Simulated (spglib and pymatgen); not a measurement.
This cell was written in a non-standard basis with a shifted origin.

```
LaNi2
1.0
    0.00000     0.00000    -7.30629
    7.30629     7.30629     7.30629
    3.65314     0.00000    -3.65314
La Ni
4 8
Cartesian
  3.01260   1.70368  -4.89149
  6.66575   5.35683   2.41480
  8.49232   7.18340   4.24138
  4.83917   3.53025  -3.06491
  7.57903   4.44354  -2.15163
  3.92588   0.79039  -9.45792
  2.09931   0.79039  -7.63135
  5.75246   2.61697  -5.80477
  9.40560   6.27011   1.50152
  7.57903   6.27011  -0.32506
  5.75246   4.44354  -0.32506
  3.92589   2.61697  -0.32506
```

### Question
Find the space group, the conventional cell and the occupied Wyckoff positions.

### Answer
Cubic, point group m-3m, Pearson symbol cF24, cubic Laves (MgCu2 type) structure; the primitive cell holds 6 atoms. Sites, in one of the equivalent choices of origin:

Space group Fd-3m, origin choice 1 (No. 227); a = 7.3063 Å, b = 7.3063 Å, c = 7.3063 Å, α = 90.00°, β = 90.00°, γ = 90.00°

```json
[
 {"atom": "La", "site": "8b", "symmetry": "-43m", "x": "0.5000", "y": "0.5000", "z": "0.5000"},
 {"atom": "Ni", "site": "16c", "symmetry": ".-3m", "x": "0.1250", "y": "0.1250", "z": "0.1250"}
]
```

The structure is the DFT-relaxed one (GGA, GGA+U or r2SCAN) of Materials Project entry mp-2708. Worked out with spglib and pymatgen to 0.01 Å.
